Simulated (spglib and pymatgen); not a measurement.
TlGaSe2 structure problem

An unreduced description of a crystal follows.

```
TlGaSe2
1.0
    8.07658     0.00000    15.57848
    2.64959    -5.42525    15.57848
    2.77739     0.00000   -15.57848
Ga Se Tl
8 16 8
Direct
  0.14740   0.51714   0.15971
  0.77270   0.75954   0.52581
  0.57120   0.25434   0.64451
  0.94590   0.01194   0.27841
  0.14650   0.01194   0.65201
  0.27880   0.25434   0.52831
  0.43980   0.51714   0.27591
  0.57210   0.75954   0.15221
  0.00100   0.52334   0.61131
  0.29180   0.52074   0.71961
  0.90720   0.28994   0.60421
  0.42880   0.76534   0.60001
  0.80840   0.00614   0.72041
  0.11020   0.77814   0.47811
  0.71760   0.24814   0.19291
  0.91020   0.76534   0.08381
  0.13860   0.24814   0.97371
  0.21600   0.77814   0.21851
  0.28980   0.00614   0.20421
  0.60840   0.99334   0.32611
  0.81140   0.48154   0.20001
  0.42680   0.25074   0.08461
  0.50260   0.99334   0.58571
  0.58000   0.52334   0.83051
  0.05260   0.53594   0.36301
  0.12310   0.96834   0.85581
  0.59550   0.80314   0.94841
  0.01290   0.96834   0.03101
  0.66600   0.23554   0.44121
  0.20280   0.23554   0.71281
  0.51580   0.53594   0.09141
  0.70570   0.80314   0.77321
```

### Question
What is the symmetry of this crystal? Give space group, standard cell and sites.

### Answer
Monoclinic, point group 2/m, Pearson symbol mS64; the primitive cell holds 32 atoms. Sites, in one of the equivalent choices of origin:

Space group C2/c (No. 15); a = 10.854 Å, b = 10.851 Å, c = 15.824 Å, α = γ = 90.00°, β = 100.11°

```tsv
atom	site	symmetry	x	y	z
Tl	8f	1	0.2684	0.0751	0.3826
Tl	8f	1	0.4449	0.2913	0.1073
Ga	8f	1	0.1003	0.1869	0.1635
Ga	8f	1	0.1462	0.4343	0.3381
Se	8f	1	0.2593	0.3102	0.2512
Se	8f	1	0.0529	0.3038	0.4327
Se	4e	2	0.0000	0.0479	0.2500
Se	4e	2	0.0000	0.5675	0.2500
Se	8f	1	0.2105	0.0688	0.0701
```

Structure: Materials Project mp-17254, relaxed with DFT. Worked out with spglib and pymatgen to 0.01 Å.
